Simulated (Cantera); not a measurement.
# Reactions in the system F-H-Li-O

Cantera with NASA thermochemical tables; ideal gases at 1 bar, condensed phases pure. Values are per mole of reaction as written; species without (g) are pure solids or liquids, kept so even where they would boil at 1 bar.

Li + F(g) ⇌ LiF

```csv
T (K),ΔH° (kJ),ΔS° (J/K),ΔG° (kJ),log10 K
1375,-666.2,-130.4,-486.9,18.50
1425,-665.5,-129.9,-480.4,17.61
1475,-664.8,-129.4,-473.9,16.78
1525,-664.1,-129.0,-467.4,16.01
1575,-663.4,-128.5,-461.0,15.29
1625,-662.8,-128.1,-454.6,14.61
1675,-662.1,-127.7,-448.2,13.98
1725,-661.4,-127.3,-441.8,13.38
1775,-660.8,-126.9,-435.4,12.81
```

H₂(g) + H₂O₂(g) + 4 LiF(g) ⇌ 4 HF(g) + 2 Li₂O

```csv
T (K),ΔH° (kJ),ΔS° (J/K),ΔG° (kJ),log10 K
1375,-735.0,-327.3,-285.0,10.83
1425,-731.6,-324.9,-268.7,9.85
1475,-728.2,-322.6,-252.5,8.94
1525,-724.8,-320.3,-236.4,8.10
1575,-721.3,-318.0,-220.5,7.31
1625,-717.8,-315.8,-204.6,6.58
1675,-714.2,-313.6,-188.9,5.89
1725,-710.6,-311.5,-173.3,5.25
1775,-706.9,-309.4,-157.7,4.64
```
